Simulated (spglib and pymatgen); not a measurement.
Total pair distribution g(r) of the ideal crystal, all pairs weighted alike, broadened by a Gaussian of σ = 0.08 Å:

```
r (Å)  g(r)
-----  ----
1.0    0.00
1.1    0.01
1.2    0.23
1.3    1.53
1.4    2.23
1.5    0.71
1.6    0.05
1.7    0.09
1.8    0.68
1.9    1.56
2.0    1.11
2.1    0.22
2.2    0.09
2.3    0.62
2.4    1.27
2.5    0.73
2.6    0.51
2.7    1.01
2.8    1.35
2.9    1.47
3.0    1.89
3.1    1.66
3.2    1.03
3.3    0.59
3.4    0.58
3.5    0.98
3.6    1.47
3.7    1.65
3.8    1.28
3.9    0.82
4.0    0.78
4.1    1.08
4.2    0.98
4.3    0.69
4.4    0.63
4.5    0.63
4.6    0.84
4.7    1.14
4.8    1.35
4.9    1.28
5.0    0.92
5.1    0.65
5.2    0.62
5.3    0.82
5.4    0.95
5.5    1.05
5.6    1.12
5.7    0.92
5.8    0.84
5.9    1.14
6.0    1.49
```

To which candidate does the pair distribution belong?
(A) SrAl2B2O7, R32, hexagonal axes (No. 155), a = b = 4.9430 Å, c = 24.3771 Å, α = β = 90.00°, γ = 120.00°
(B) CaNdAlO4, I4mm (No. 107), a = b = 3.7089 Å, c = 12.2190 Å, α = β = γ = 90.00°
(C) NdGeBO5, P2₁/c (No. 14), a = 5.0100 Å, b = 7.6811 Å, c = 10.1434 Å, α = γ = 90.00°, β = 91.94°
(D) NdAl3(BO3)4, C2/c (No. 15), a = 7.3308 Å, b = 9.4326 Å, c = 11.2522 Å, α = γ = 90.00°, β = 103.55°

D, NdAl3(BO3)4, C2/c (No. 15), a = 7.3308 Å, b = 9.4326 Å, c = 11.2522 Å, α = γ = 90.00°, β = 103.55°

Other candidates: SrAl2B2O7, DFT-relaxed, Materials Project mp-15939; NdGeBO5, DFT-relaxed, Materials Project mp-540996; CaNdAlO4, DFT-relaxed, Materials Project mp-1227041.

The structure is the DFT-relaxed one (GGA, GGA+U or r2SCAN) of Materials Project entry mp-6535. Analysis: spglib and pymatgen, 0.01 Å.
